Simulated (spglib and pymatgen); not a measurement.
This cell was written in a non-standard basis with a shifted origin.

```xyz
8
Lattice="-3.7621 0.6514 -5.2104 2.4524 1.8886 -3.9554 -4.0547 -4.7720 1.5853" Properties=species:S:1:pos:R:3 pbc="T T T"
Ga    -5.6348    -1.9159    -5.3598
Ga    -2.5763    -2.2012    -3.5998
Ni    -2.4307     0.4969    -6.9806
Ni    -3.8195    -3.1326    -1.6263
Ni    -4.3917    -0.9846    -7.3332
Ni    -0.5178     1.0881    -5.5124
Ni    -3.6385    -0.4332    -5.0326
Ni    -1.7257     0.1580    -3.5643
```

Task: Determine the space group and list the independent atoms.

Result: Hexagonal, point group 6/mmm, Pearson symbol hP8; the primitive cell holds 8 atoms. Sites, in one of the equivalent choices of origin:

Space group P6₃/mmc (No. 194); a = b = 5.023 Å, c = 4.062 Å, α = β = 90.00°, γ = 120.00°

```tsv
atom	site	symmetry	x	y	z
Ga	2d	-6m2	0.6667	0.3333	0.2500
Ni	6h	mm2	0.1642	0.3283	0.2500
```

Coordinates from mp-1184058 of the Materials Project (computed, not measured). Worked out with spglib and pymatgen to 0.01 Å.
